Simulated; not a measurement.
A self-consistent single point of ZnSnP2 (Pmm2, 4 atoms in the cell) with the unnamed code.

Computed with LDA (PW92), default PAW files made with PBE (plane waves; the unnamed code).

```xyz
4
Lattice="4.0239 0.0000 0.0000 0.0000 4.0239 0.0000 0.0000 0.0000 5.6513" Properties=species:S:1:pos:R:3 pbc="T T T"
Zn     0.0000     0.0000     0.0500
Sn     2.0120     2.0120     2.8256
P      0.0000     2.0120     1.2832
P      2.0120     0.0000     4.3681
```

Reference input (self-consistent single point, DFT, LDA (PW92), plane waves, default PAW files made with PBE): basis.ecutwfc = 420 eV; kpoints.mp_grid.grid = 6 6 5; hamiltonian.xc = lda; hamiltonian.pseudopotentials = {kind: paw} (the program's default PAW files); scf.occupations.method = fermi_dirac; scf.occupations.width = 0.02 eV. This run's input differs from it in these lines:

Input for the unnamed code:
```diff
@@ -14,3 +14,3 @@
 kpoints:
-  mp_grid: { grid: [6, 6, 5] }
+  mp_grid: { grid: [18, 18, 13] }
 hamiltonian:
```

The program printed (abridged):

```
SCF iter   1: F=—  HF=-10578.377418 eV  |F-HF|=—  |Δ(HF+E_count)|=         —  Δρ=6.11e-3  dr2=2.76e-2  ethr=1.77e-3  ⟨swp⟩=7.6  Hψ=89097  notcnv=0
all-band conjugate gradients solve this SCF's bands
preconditioner: auto → Resta (q_TF=auto, 2.335 Å⁻¹)
SCF iter   2: F=—  HF=-10578.367527 eV  |F-HF|=—  |Δ(HF+E_count)|=   9.89e-3  Δρ=3.01e-3  dr2=6.34e-3  ethr=7.67e-5  ⟨swp⟩=2.0  Hψ=27150  notcnv=0
   [... lines left out ...]
SCF iter   5: F=—  HF=-10578.365594 eV  |F-HF|=—  |Δ(HF+E_count)|=   1.48e-5  Δρ=1.27e-4  dr2=1.53e-5  ethr=2.32e-7  ⟨swp⟩=2.0  Hψ=27920  notcnv=0
SCF iter   6: F=—  HF=-10578.365590 eV  |F-HF|=—  |Δ(HF+E_count)|=   4.15e-6  Δρ=3.74e-5  dr2=2.22e-6  ethr=4.25e-8  ⟨swp⟩=2.0  Hψ=27765  notcnv=0
SCF iter   7: F=—  HF=-10578.365590 eV  |F-HF|=—  |Δ(HF+E_count)|=   2.49e-8  Δρ=1.35e-5  dr2=1.45e-7  ethr=6.16e-9  ⟨swp⟩=2.0  Hψ=28083  notcnv=0
SCF iter   8: F=-10578.365590 eV  HF=-10578.365590 eV  |F-HF|=6.86e-9  |Δ(HF+E_count)|=  8.22e-10  Δρ=2.92e-6  dr2=9.64e-9  ethr=2.78e-10  ⟨swp⟩=6.0  Hψ=69775  notcnv=0
SCF 1 converged in 8 iterations: F = -10578.365590 eV  dr2 = 9.64e-9
Free energy (F): -10578.365590 eV
Internal energy: -10578.365590 eV  (E = F + TS)
E sigma→0 (E₀):  -10578.365590 eV
Entropy (-TS):   -0.000000 eV (-0.000 meV/atom)
Fermi energy:    7.085080 eV
--- Forces (eV/Å), atoms counted from 1 ---
  atom   1  Zn     0.00000000     0.00000000    -0.32001304
  atom   2  Sn     0.00000000     0.00000000     0.11185997
  atom   3  P      0.00000000     0.00000000    -0.05954847
  atom   4  P      0.00000000     0.00000000     0.26771211
--- Stress (GPa, compression-positive) ---
       -3.984747       0.000000       0.000000
        0.000000      -3.378361       0.000000
        0.000000       0.000000      -3.462130
  P = ⅓ Tr σ = -3.6084 GPa (-36.084 kbar)
  The stress holds the Pulay correction. Without it, at fixed plane waves, as pw.x and ABINIT print it: P = -3.6593 GPa
```

The run converged in 8 iterations. Against the reference run the free energy falls by 3.0 meV/atom, the pressure moves little (-3.62 to -3.61 GPa), the largest force stays at 0.320 eV/Å and the gap on the mesh moves little (0.271 to 0.274 eV).

The starting cell comes from a database of computed structures (which also holds hypothetical and non-ambient phases and stackings), without a prior relaxation at this level. Its lattice was rescaled by up to half a per cent. One atom was moved a little off its site on purpose. With a pressure of about -4 GPa the cell is away from its equilibrium volume at this level. The unnamed code's pressure includes its estimate of the finite-basis (Pulay) stress.

Cost on one core of a shared machine: roughly 2 min.
